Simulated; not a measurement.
Molecule: C$_{5}$H$_{11}$O, net charge 0, doublet state. It need not be the lowest isomer of its formula. 
Geometry from a B3LYP-D3(BJ)/def2-TZVP optimisation:
```xyz
17

C      2.5758     0.0860    -0.2629
C      1.2545     0.7480    -0.3853
C      0.0674    -0.1866    -0.1307
C     -1.2721     0.5224    -0.3158
C     -2.4731    -0.4056    -0.1687
O      0.1631    -0.7988     1.1575
H      2.6968    -0.7660     0.3905
H      3.4528     0.5094    -0.7319
H      1.1458     1.2074    -1.3738
H      1.1742     1.5890     0.3280
H      0.1265    -1.0271    -0.8279
H     -1.3361     1.3392     0.4137
H     -1.2827     0.9942    -1.3030
H     -2.4703    -0.8934     0.8061
H     -3.4104     0.1428    -0.2753
H     -2.4554    -1.1886    -0.9304
H      0.1381    -0.1017     1.8244
```
Charge 0, spin multiplicity 2.

Basis-set convergence of Hartree-Fock and CCSD(T) correlation energies (hartree) with the program. Cores are frozen in the correlated levels unless marked. Open shells are spin-unrestricted. Spin-orbit coupling is left out. Non-relativistic.

```csv
basis,functions,E(HF),"E(corr, CCSD(T))"
cc-pVDZ,139,-270.57840,-0.98062
cc-pVTZ,334,___,___
```

**Question.** What belongs in the gaps?

**Answer.** 
- cc-pVTZ, E(HF): -270.65704
- cc-pVTZ, E(corr, CCSD(T)): -1.19157
